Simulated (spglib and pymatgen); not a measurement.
## KLuS₂ structure problem

A powder of KLuS$_{2}$ is trigonal.

Simulated powder pattern, Cu Kα, λ = 1.54184 Å (kinematic, ideal powder, no thermal factors, no anomalous dispersion; the 18 strongest lines at most, above 1 %, up to 2θ = 90°):

```
2θ (°)  I/Imax (%)
------  ----------
12.13           88
24.40           20
26.41           30
27.36           39
30.86          100
33.27           11
39.05           23
42.32           37
46.03           34
47.79           20
49.45           12
52.77           16
53.27           11
56.45           17
64.30           10
70.30           13
75.71           14
82.66           10
```

Question: Assign Miller indices and find the cell.

Answer: Centring R, a = b = 3.9433 Å, c = 21.8921 Å, α = β = 90.00°, γ = 120.00°. Lines: 12.13° (0003), 24.40° (0006), 26.41° (1 0 -1 1), 27.36° (0 1 -1 2), 30.86° (1 0 -1 4), 33.27° (0 1 -1 5), 39.05° (1 0 -1 7), 42.32° (0 1 -1 8), 46.03° (1 1 -2 0), 47.79° (1 1 -2 3), 49.45° (1 0 -1 10), 52.77° (1 1 -2 6), 53.27° (0 1 -1 11), 56.45° (0 2 -2 4), 64.30° (2 0 -2 8), 70.30° (1 1 -2 12), 75.71° (2 1 -3 4), 82.66° (1 2 -3 8). The structure behind the pattern has space group R-3m, hexagonal axes (No. 166); the lines alone need not fix it.

The structure is the DFT-relaxed one (GGA, GGA+U or r2SCAN) of Materials Project entry mp-1007636. Worked out with spglib and pymatgen to 0.01 Å.
